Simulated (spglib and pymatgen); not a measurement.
ZrIn3 in I4/mmm

Space group I4/mmm (No. 139); a = 4.2630 Å, b = 4.2630 Å, c = 9.8702 Å, α = 90.00°, β = 90.00°, γ = 90.00°

```tsv
atom	site	symmetry	x	y	z
Zr	2a	4/mmm	0.0000	0.0000	0.0000
In	4d	-4m2	0.0000	0.5000	0.2500
In	2b	4/mmm	0.0000	0.0000	0.5000
```

All In atoms are moved by 0.15 Å along [010], the rest is kept.

Problem. Give the symmetry of the changed crystal and its independent sites.

Solution. Orthorhombic, point group mm2 (order 4, from 16), Pearson symbol oI8. (No energy is implied.) Sites in one of the equivalent settings:

Space group Imm2 (No. 44); a = c = 4.2630 Å, b = 9.8702 Å, α = β = γ = 90.00°

```csv
atom,site,symmetry,x,y,z
Zr,2a,mm2,0.0000,0.0000,0.0000
In,4d,m..,0.0000,0.2500,0.5352
In,2b,mm2,0.0000,0.5000,0.0352
```

Coordinates from mp-570578 of the Materials Project (computed, not measured). Worked out with spglib and pymatgen to 0.01 Å.
